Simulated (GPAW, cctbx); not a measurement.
## ZrSc3N4: what bonding does to one electron reflection, worked out

ZrSc3N4, Pm-3m (no. 221), a = 4.5236 Å, b = 4.5236 Å, c = 4.5236 Å, α = 90.00°, β = 90.00°, γ = 90.00°.

| atom | mult. | x | y | z |
| --- | --- | --- | --- | --- |
| Zr1 | 1 | 0 | 0 | 0 |
| Sc1 | 3 | 0 | 1/2 | 1/2 |
| N1 | 3 | 1/2 | 0 | 0 |
| N2 | 1 | 1/2 | 1/2 | 1/2 |

The cell is our own: ordered rocksalt alloy in the eight-atom cube, 1 of 4 Sc sites given to Zr.

A DFT run (GPAW, PBE, 600 eV, 7×7×7 k-points, Fermi–Dirac width 0.1 eV) gives the static X-ray structure factor of 111 as 57.644 e for the conventional cell; superposed free atoms give 59.096 e. **Problem.** Find the Fourier component V of the crystal potential and the two-beam extinction distance at 120 kV in both cases.

## Step 1: Geometry

The cell volume is Ω = 92.57 Å³ and d(111) = 2.6117 Å, so g = 1/d = 0.3829 Å⁻¹.

## Step 2: The nuclei

Electrons feel nuclei as well as electrons, so the nuclear charges are summed with the same phases.

Phase sums Σ exp(2πi h·x), turned so that the total is real and positive: Zr +1.000, Sc +3.000, N -4.000. Then F_Z = 40 × (+1.000) + 21 × (+3.000) + 7 × (-4.000) = 75.00 e. The electron term has the same sign for this reflection.

## Step 3: Mott–Bethe

Poisson's equation, term by term, gives V = (e/4πε₀)(F_Z − F)/(πΩg²), with e/4πε₀ = 14.3996 V Å.

The prefactor is 14.3996 × 2.6117²/(π × 92.57) = 0.33775 V per electron. Free atoms: (75.00 − 59.096) × 0.33775 = 5.372 V. Crystal: (75.00 − 57.644) × 0.33775 = 5.862 V. F changes by -2.46 % and V by +9.1 %: the same 1.45 e is measured against F_Z − F = 15.9 e in place of F = 59.1 e.

## Step 4: Extinction distance

In the two-beam case ξ = 1/(λU) with U = 2γm₀eV/h², that is ξ = 150.41 V Å²/(γλV).

At 120 kV, λ = 0.03349 Å and γ = 1.2348. Free atoms: ξ = 677 Å. Crystal: ξ = 620 Å. The thickness fringes go as sin²(πt/ξ), so the two patterns slip by a quarter of a period when t|1/ξ₁ − 1/ξ₀| = 1/4, at t ≈ 185 nm. Thermal motion, absorption and many-beam coupling, left out here, change a real pattern.

## Step 5: Answer

V(111) is 5.86 V against 5.37 V, and ξ is 620 against 677 Å. Limits: static atoms, two beams.

Measured cost of the runs behind these results (ZrSc3N4), on shared hosts:

| program | run | level | atoms | k-mesh | cutoff | hardware | wall time |
| --- | --- | --- | --- | --- | --- | --- | --- |
| GPAW | relaxation | PBE | 8 | 5×5×5 | 900 eV | 4 MPI ranks of AMD EPYC 9B45 (Zen 5) | 33 s |
| GPAW | SCF and density | PBE | 8 | 7×7×7 | 600 eV | 4 MPI ranks of AMD EPYC 9B45 (Zen 5) | 26 s |
| cctbx | structure factors | – | – | – | – | 1 thread of AMD EPYC 9B45 (Zen 5) | 0.19 s |

Each time is that of one step. Some steps read the files of earlier runs, which need not all be listed here.
